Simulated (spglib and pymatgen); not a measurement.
The cell below is in an arbitrary setting: basis, origin, orientation and order of atoms are not standard.

```xyz
36
Lattice="5.8603 6.5817 8.9456 -2.0834 -12.2811 1.5871 9.3683 5.7671 7.2469" Properties=species:S:1:pos:R:3 pbc="T T T"
P     10.0235     0.7890    14.5660
P      4.7038     3.9517     6.7306
P      1.0041    -8.0053     4.8246
P      3.1570     0.8516     5.0231
P      9.3924     7.4903    10.0489
P      6.4317     0.4602     7.3064
P      5.2242    -1.5737    10.4550
P      3.4452    -2.2087     7.0859
P      9.6971     4.1275    12.2909
P      8.2315     0.6473    10.9333
P      7.9190     3.9647     8.6972
P      3.9724    -5.1190     9.5701
Ru     3.1189    -4.5128     7.5168
Ru     4.8495    -6.8283     7.5342
Ru     5.0632    -3.7587    11.1703
Ru     4.4597    -0.6299     8.4238
Ru     2.1180    -6.8895     6.5897
Ru    10.1287     6.4454    12.0707
Ru    10.4410     3.1298    14.3056
Ru     5.7930     4.9334     8.5091
Ru     5.3669    -0.7357     5.6810
Ru     8.2726     6.2755     8.3192
Ru     8.6159     2.9132    10.6405
Ru     4.2464     1.6356     6.8967
Ru     7.6875    -2.5593    11.3477
Ru     2.6600    -1.3986     5.0758
Ru     8.9110    -0.5032    12.8884
Ru     2.5006     2.0519     3.0919
Ru     0.4119    -6.7368     2.9933
Ru     7.1340    -0.6659     9.2965
Ru     6.8078     2.7972     6.9623
Tb    11.2638     9.2008    13.0934
Tb     1.6988    -4.3133     4.4885
Tb     1.3862    -0.9941     2.2512
Tb     5.7800     2.1055     9.8385
Tb     5.9680    -3.3745     8.1876
```

**Question.** Reduce this cell to its standard setting and name the space group.

**Answer.** Hexagonal, point group -6m2, Pearson symbol hP36; the primitive cell holds 36 atoms. Sites, in one of the equivalent choices of origin:

Space group P-62m (No. 189); a = 12.5573 Å, b = 12.5573 Å, c = 3.9820 Å, α = 90.00°, β = 90.00°, γ = 120.00°

```json
[
 {"atom": "Tb", "site": "3g", "symmetry": "m2m", "x": "0.8154", "y": "0.8154", "z": "0.5000"},
 {"atom": "Tb", "site": "2c", "symmetry": "-6..", "x": "0.3333", "y": "0.6667", "z": "0.0000"},
 {"atom": "P", "site": "3f", "symmetry": "m2m", "x": "0.1845", "y": "0.1845", "z": "0.0000"},
 {"atom": "P", "site": "6k", "symmetry": "m..", "x": "0.3073", "y": "0.4775", "z": "0.5000"},
 {"atom": "P", "site": "3f", "symmetry": "m2m", "x": "0.0000", "y": "0.3727", "z": "0.0000"},
 {"atom": "Ru", "site": "3f", "symmetry": "m2m", "x": "0.0000", "y": "0.5544", "z": "0.0000"},
 {"atom": "Ru", "site": "3g", "symmetry": "m2m", "x": "0.2830", "y": "0.2830", "z": "0.5000"},
 {"atom": "Ru", "site": "6j", "symmetry": "m..", "x": "0.1926", "y": "0.3770", "z": "0.0000"},
 {"atom": "Ru", "site": "6k", "symmetry": "m..", "x": "0.1260", "y": "0.4911", "z": "0.5000"},
 {"atom": "Ru", "site": "1a", "symmetry": "-62m", "x": "0.0000", "y": "0.0000", "z": "0.0000"}
]
```

The structure is the DFT-relaxed one (GGA, GGA+U or r2SCAN) of Materials Project entry mp-1198536. Worked out with spglib and pymatgen to 0.01 Å.
